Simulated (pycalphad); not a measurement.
An equivalent pycalphad script:

```python
from pycalphad import Database, equilibrium, calculate, variables as v
import numpy as np
db = Database('COST507.tdb')
comps = ['CR', 'AL', 'VA']
phases = ['AL11CR2', 'AL13CR2', 'AL4CR', 'AL8CR5_H', 'AL8CR5_L', 'AL9CR4_H', 'AL9CR4_L', 'ALCR2', 'BCC_A2', 'FCC_A1', 'LIQUID']
eq = equilibrium(db, comps, phases, {v.X('AL'): 0.0337, v.T: np.arange(2350, 499, -75), v.P: 101325, v.N: 1}, output=['HM', 'SM'])
```

CALPHAD calculation (pycalphad, COST 507 light-alloy database (1999)), 1 atm. The database dates from 1999; later assessments differ in places, in temperatures and in the compounds included. Amounts are mole fractions of atoms. Kinetics are ignored, which matters at the lower temperatures.

Results at three of the temperatures:

```
T = 2350.00 K, P = 101325 Pa, N = 1 mol of atoms
G = -144086 J/mol, H = 99512 J/mol, S = 103.66 J/(mol K)  (SER reference)
chemical potentials (J/mol): Cr -140484, Al -247391
phase             fraction      x(Cr)      x(Al)
LIQUID              1.0000     0.9663     0.0337
```

```
T = 1675.00 K, P = 101325 Pa, N = 1 mol of atoms
G = -84732 J/mol, H = 43399 J/mol, S = 76.50 J/(mol K)  (SER reference)
chemical potentials (J/mol): Cr -81730, Al -170821
phase             fraction      x(Cr)      x(Al)
BCC_A2              1.0000     0.9663     0.0337
```

```
T = 700.00 K, P = 101325 Pa, N = 1 mol of atoms
G = -23703 J/mol, H = 9025 J/mol, S = 46.75 J/(mol K)  (SER reference)
chemical potentials (J/mol): Cr -21648, Al -82615
phase             fraction      x(Cr)      x(Al)
BCC_A2              1.0000     0.9663     0.0337
```

Changes of the phase set, refined by bisection:

```csv
T (K),phases above,phases below
2180.8,liquid,bcc + liquid
2180.7,bcc + liquid,bcc
```

BCC_A2 is bcc.
